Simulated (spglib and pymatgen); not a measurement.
Total pair distribution g(r) of the ideal crystal, all pairs weighted alike, broadened by a Gaussian of σ = 0.08 Å:

(r (Å), g(r)): (1.9, 0.00); (2.0, 0.04); (2.1, 0.71); (2.2, 3.27); (2.3, 4.26); (2.4, 2.35); (2.5, 1.13); (2.6, 0.36); (2.7, 0.03); (2.8, 0.00); (2.9, 0.02); (3.0, 0.38); (3.1, 1.38); (3.2, 1.53); (3.3, 1.29); (3.4, 0.96); (3.5, 0.75); (3.6, 1.24); (3.7, 1.85); (3.8, 1.54); (3.9, 1.32); (4.0, 1.27); (4.1, 1.11); (4.2, 0.70); (4.3, 0.25); (4.4, 0.49); (4.5, 1.06); (4.6, 1.10); (4.7, 0.58); (4.8, 0.67); (4.9, 0.79); (5.0, 0.65); (5.1, 0.62); (5.2, 1.14); (5.3, 1.37); (5.4, 1.19); (5.5, 1.25); (5.6, 1.31); (5.7, 0.96); (5.8, 1.43); (5.9, 1.37); (6.0, 0.81)

**Question.** Which structure gives this pair distribution?
(A) ZnS, F-43m (No. 216), a = b = c = 5.3874 Å, α = β = γ = 90.00°
(B) MgS, Fm-3m (No. 225), a = b = c = 5.2088 Å, α = β = γ = 90.00°
(C) NiO, Fm-3m (No. 225), a = b = c = 4.1863 Å, α = β = γ = 90.00°
(D) NiS, R3m, hexagonal axes (No. 160), a = b = 9.5043 Å, c = 3.1266 Å, α = β = 90.00°, γ = 120.00°

**Answer.** D, NiS, R3m, hexagonal axes (No. 160), a = b = 9.5043 Å, c = 3.1266 Å, α = β = 90.00°, γ = 120.00°

Other candidates: NiO, DFT-relaxed, Materials Project mp-19009; MgS, DFT-relaxed, Materials Project mp-1315; ZnS, DFT-relaxed, Materials Project mp-10695.

The structure is the DFT-relaxed one (GGA, GGA+U or r2SCAN) of Materials Project entry mp-1547. Worked out with spglib and pymatgen to 0.01 Å.
